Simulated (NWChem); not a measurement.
```tsv
	SMILES	formula	geometry optimised at
A	C[O][GaH][OH]	CH5GaO2	PBE0/def2-SVP
B	[CH3][In]([OH])[F]	CH4FInO	PBE0/def2-SVP
C	[OH][AlH][O]C	CH5AlO2	PBE0/def2-SVP
D	[CH3][Ga]([OH])[F]	CH4FGaO	PBE0/def2-SVP
```

**Question.** Rank by vertical ionisation energy (ΔSCF), lowest first, as NWChem gives it at CAM-B3LYP/def2-SVP; def2 core potentials past Kr. Flexible species stand in one conformer each, which need not be the lowest.

**Answer.** A (10.04 eV), C (10.49 eV), B (10.92 eV), D (11.53 eV)
